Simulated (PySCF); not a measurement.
Gas-phase reaction: 3 GeH3 + 5 C3H6 (propylene) ⇌ 3 Ge(CH3)4 + C3H3 (propargyl)

Energies from PySCF, thermal terms from the rigid-rotor harmonic-oscillator model, ideal gas at 1 bar. † marks an energy on the PBE0/def2-TZVP geometry and frequencies. CCSD(T) freezes the core. Open shells (unrestricted): GeH3 (multiplicity 2), C3H3 (propargyl) (multiplicity 2); the rest are closed-shell singlets. B3LYP is the form with VWN-RPA correlation. Ge: all electrons, no relativistic terms. GeH3: computed as isolated molecules; such fragments, hydroxides, amides, oligomers or adducts are transient or little studied in the gas. CCSD(T) isn't extrapolated to the basis-set limit. The harmonic model lacks anharmonicity and excited electronic states, which grow with temperature; levels with a mode under 35 cm⁻¹ are left out. Internal rotation in C3H6 (propylene), Ge(CH3)4 is treated as a harmonic vibration of one conformer, which makes the entropy rough. Warning, large T1 diagnostic: C3H3 (propargyl) (CCSD(T)/def2-SVP†). Warning, spin contamination: C3H3 (propargyl) (CCSD(T)/def2-SVP†, HF/def2-TZVP†).

ΔH° and ΔS° at 298 K: B3LYP/def2-TZVP† -639 kJ, -625 J/K; CCSD(T)/def2-SVP† -618 kJ, -625 J/K; HF/def2-TZVP† -549 kJ, -625 J/K; M06-2X/def2-TZVP† -759 kJ, -625 J/K.

Problem. With the heat capacities included, give log10 K (1 bar) at 500, 1000, 1600, 1800, 2000 K from B3LYP/def2-TZVP†, CCSD(T)/def2-SVP†, HF/def2-TZVP†, M06-2X/def2-TZVP†.

Solution. 
```json
[
 {"T (K)": "500", "B3LYP/def2-TZVP†": "34.6", "CCSD(T)/def2-SVP†": "32.4", "HF/def2-TZVP†": "25.2", "M06-2X/def2-TZVP†": "47.1"},
 {"T (K)": "1000", "B3LYP/def2-TZVP†": "2.7", "CCSD(T)/def2-SVP†": "1.7", "HF/def2-TZVP†": "-1.9", "M06-2X/def2-TZVP†": "9.0"},
 {"T (K)": "1600", "B3LYP/def2-TZVP†": "-8.6", "CCSD(T)/def2-SVP†": "-9.2", "HF/def2-TZVP†": "-11.5", "M06-2X/def2-TZVP†": "-4.6"},
 {"T (K)": "1800", "B3LYP/def2-TZVP†": "-10.6", "CCSD(T)/def2-SVP†": "-11.2", "HF/def2-TZVP†": "-13.2", "M06-2X/def2-TZVP†": "-7.1"},
 {"T (K)": "2000", "B3LYP/def2-TZVP†": "-12.1", "CCSD(T)/def2-SVP†": "-12.7", "HF/def2-TZVP†": "-14.5", "M06-2X/def2-TZVP†": "-9.0"}
]
```
